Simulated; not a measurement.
Breaking a bond: BH, singlet.

Levels: CASSCF(4,5)/def2-TZVP; RCCSD = unnamed code with CCSD on RHF/def2-TZVP, frozen core.

The active space was taken from AVAS on the full valence shells. The lowest solution found at each distance is kept, so the active orbitals can change their character along the curve. Natural occupation numbers of the active orbitals and the T1 diagnostic of RCCSD:

| R / Å | occupations | T1 |
|---|---|---|
| 0.99 | 1.99 1.84 0.08 0.08 0.01 | 0.013 |
| 1.05 | 1.99 1.84 0.08 0.08 0.01 | 0.013 |
| 1.13 | 1.99 1.84 0.08 0.08 0.01 | 0.013 |
| 1.16 | 1.98 1.84 0.08 0.08 0.02 | 0.013 |
| 1.22 | 1.98 1.85 0.08 0.08 0.02 | 0.013 |
| 1.24 | 1.98 1.85 0.08 0.08 0.02 | 0.013 |
| 1.28 | 1.98 1.85 0.08 0.08 0.02 | 0.014 |
| 1.31 | 1.98 1.85 0.08 0.08 0.02 | 0.014 |
| 1.38 | 1.97 1.85 0.08 0.08 0.03 | 0.014 |
| 1.44 | 1.97 1.85 0.07 0.07 0.03 | 0.015 |
| 1.53 | 1.96 1.85 0.07 0.07 0.04 | 0.016 |
| 1.66 | 1.95 1.85 0.07 0.07 0.06 | 0.019 |
| 1.86 | 1.92 1.84 0.09 0.07 0.07 | 0.025 |
| 2.08 | 1.90 1.82 0.14 0.07 0.07 | 0.037 |
| 2.24 | 1.89 1.79 0.19 0.06 0.06 | 0.048 |
| 2.48 | 1.89 1.71 0.28 0.06 0.06 | 0.070 |
| 2.72 | 1.89 1.61 0.39 0.06 0.06 | — |
| 3.03 | 1.89 1.46 0.54 0.06 0.06 | — |
| 3.32 | 1.89 1.34 0.66 0.06 0.06 | — |

A dash means that the run gave no value there, or that the column was ended at a point which the program doubted or which failed a test of continuity chosen for this set; such a test can also cut sound points.

The T1 diagnostic of CCSD on the restricted reference of RCCSD exceeds 0.045 at 2.24 to 5.03 Å.
